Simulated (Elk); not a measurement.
Elk run on Sr₃La (Fm-3m, 4 atoms in the cell): self-consistent single point.

Level of theory: PBEsol, all-electron FP-LAPW, Elk's shipped species files, APW+lo basis with extra local orbitals in Elk.

The change in words: lattice scaled by 1.015. Reference geometry:
```xyz
4
Lattice="0.0000 4.5862 4.5862 4.5862 0.0000 4.5862 4.5862 4.5862 0.0000" Properties=species:S:1:pos:R:3 pbc="T T T"
Sr     2.2931     2.2931     2.2931
Sr     6.8793     6.8793     6.8793
Sr     4.5862     4.5862     4.5862
La     0.0000     0.0000     0.0000
```

Reference input (self-consistent single point, DFT, PBEsol, all-electron FP-LAPW, Elk's shipped species files, APW+lo basis with extra local orbitals): xctype = 22; rgkmax = 8; stype = 0; swidth = 0.00999582 Ha; ngridk = 3 3 3; tforce = true; gmaxvr = 18 1/bohr; lmaxapw = 10; lmaxo = 8; nxlo = 2; lorbcnd = true; lradstp = 2. This run's input differs from it in these lines:

```diff
@@ -43,3 +43,3 @@
 scale
-  12.2565376
+  12.44038526
```

The program printed (abridged):

```
│ Self-consistent loop started │
│ Loop number : 1 │
 total energy                :     -18040.5396562
│ Loop number : 2 │
 total energy                :     -18040.3427393
RMS change in Kohn-Sham potential (target) :   0.6872988920E-01 (  0.1000000000E-05)
Absolute change in total energy (target)   :   0.1969168985     (  0.1000000000E-03)
│ Loop number : 3 │
 total energy                :     -18040.3311726
RMS change in Kohn-Sham potential (target) :   0.6815702872E-01 (  0.1000000000E-05)
Absolute change in total energy (target)   :   0.6079585449E-01 (  0.1000000000E-03)
│ Loop number : 4 │
   [... lines left out ...]
Absolute change in total energy (target)   :   0.1008476134E-02 (  0.1000000000E-03)
│ Loop number : 14 │
 total energy                :     -18028.2257302
RMS change in Kohn-Sham potential (target) :   0.1188804479E-06 (  0.1000000000E-05)
Absolute change in total energy (target)   :   0.2542520633E-03 (  0.1000000000E-03)
│ Loop number : 15 │
 total energy                :     -18028.2257276
RMS change in Kohn-Sham potential (target) :   0.2342168606E-07 (  0.1000000000E-05)
Absolute change in total energy (target)   :   0.6614096492E-04 (  0.1000000000E-03)
Convergence targets achieved

│ Loop number : 16 │

Energies :
 Fermi                       :     0.161987634048
 total energy                :     -18028.2257264

Density of states at Fermi energy :    214.2031685
 (states/Hartree/unit cell)

Estimated indirect band gap :   0.2551896225E-02
 from k-point      1 to k-point      2
Estimated direct band gap   :   0.1080866968E-01
 at k-point      2

Charges :
 core                        :    130.0000000
 valence                     :    41.00000000
 interstitial                :    8.779252118
 muffin-tins (core leakage)
  species :    1 (Sr)
   atom    1                 :    35.92603729     (  0.2861373827E-04)
   atom    2                 :    35.92603729     (  0.2861373827E-04)
   atom    3                 :    35.91387881     (  0.2858821048E-04)
  species :    2 (La)
   [... lines left out ...]
   total force               :     0.00000000    0.00000000    0.00000000
   total magnitude           :     0.00000000
 species :    2 (La)
  atom :    1
   Hellmann-Feynman          :     0.00000000    0.00000000   -0.00000000
   IBS                       :     0.00000000    0.00000000    0.00000000
   total force               :     0.00000000    0.00000000    0.00000000
   total magnitude           :     0.00000000
```

The run converged in 16 iterations. The count includes the last loop, which Elk runs after its targets are met. Against the reference run the total energy rises by 17.7 meV/atom.

The starting cell comes from a database of computed structures (which also holds hypothetical and non-ambient phases and stackings), without a prior relaxation at this level. For this run, on top of that: lattice scaled by 1.015. Values depend on the basis (sphere radii, cutoffs, local orbitals), which need not be converged. The log's line on a gap gives a spacing of levels on this mesh, which the program prints for metals too.

Cost on one core of a shared machine: roughly 50 s.
